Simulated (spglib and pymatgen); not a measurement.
# Hf2Ni7: a form to analyse

Space group C2/m (No. 12); a = 4.610 Å, b = 8.104 Å, c = 6.200 Å, α = γ = 90.00°, β = 106.09°

```json
[
 {"atom": "Hf", "site": "4i", "symmetry": "m", "x": "0.1066", "y": "0.0000", "z": "0.7717"},
 {"atom": "Ni", "site": "4f", "symmetry": "-1", "x": "0.2500", "y": "0.2500", "z": "0.5000"},
 {"atom": "Ni", "site": "8j", "symmetry": "1", "x": "0.3718", "y": "0.1647", "z": "0.1551"},
 {"atom": "Ni", "site": "2d", "symmetry": "2/m", "x": "0.0000", "y": "0.5000", "z": "0.5000"}
]
```

Compute the powder pattern for Cu Kα radiation (λ = 1.54184 Å).

Simulated powder pattern, Cu Kα, λ = 1.54184 Å (kinematic, ideal powder, no thermal factors, no anomalous dispersion; the 30 strongest lines at most, above 1 %, up to 2θ = 90°):

```
2θ (°)  I/Imax (%)       hkl
------  ----------  --------
21.94           22     (020)
22.88           21     (110)
24.11           10  (-1 1 1)
30.00           24     (002)
30.36           28     (111)
33.15           46  (-1 1 2)
37.48           59     (022)
39.06           63     (130)
39.28           47  (-2 0 1)
39.83           11  (-1 3 1)
42.49           35     (112)
43.65           33  (-2 0 2)
44.11           95     (131)
44.73           23     (040)
45.44           47  (-2 2 1)
45.69           44     (003)
45.99           18  (-1 1 3)
46.17          100  (-1 3 2)
46.74           19     (220)
47.40           11     (041)
47.61           45     (201)
66.41           13     (133)
69.61           11     (060)
70.53           19  (-3 3 1)
76.47           18     (223)
77.58           17  (-3 3 3)
77.62           14     (062)
79.95           17     (044)
82.96           24  (-2 6 1)
84.40           12  (-2 2 5)
```

Coordinates from mp-1205858 of the Materials Project (computed, not measured). By spglib and pymatgen, symprec 0.01 Å.
